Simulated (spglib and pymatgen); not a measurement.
Space group Fmmm (No. 69); a = 3.222 Å, b = 4.655 Å, c = 13.510 Å, α = β = γ = 90.00°

```csv
atom,site,symmetry,x,y,z
Nb,8i,mm2,0.0000,0.0000,0.3395
Tc,4a,mmm,0.0000,0.0000,0.0000
```

### Question
Compute the powder pattern for neutron radiation (λ = 1.5401 Å).

### Answer
Simulated powder pattern, neutron, λ = 1.5401 Å (kinematic, ideal powder, no thermal factors, coherent scattering alone; the 30 strongest lines at most, above 1 %, up to 2θ = 90°):

```csv
2θ (°),I/Imax (%),hkl
38.64,26,(020)
39.42,100,(113)
40.00,24,(006)
56.83,26,(026)
57.11,13,(200)
59.16,1.3,(117)
70.45,39,(133)
71.09,20,(220)
71.99,19,(206)
72.26,35,(119)
82.87,8.2,(040)
84.82,31,(226)
86.31,6.8,(0 0 12)
87.43,2.1,(1 1 11)
```

Coordinates from mp-1220634 of the Materials Project (computed, not measured). Worked out with spglib and pymatgen to 0.01 Å.
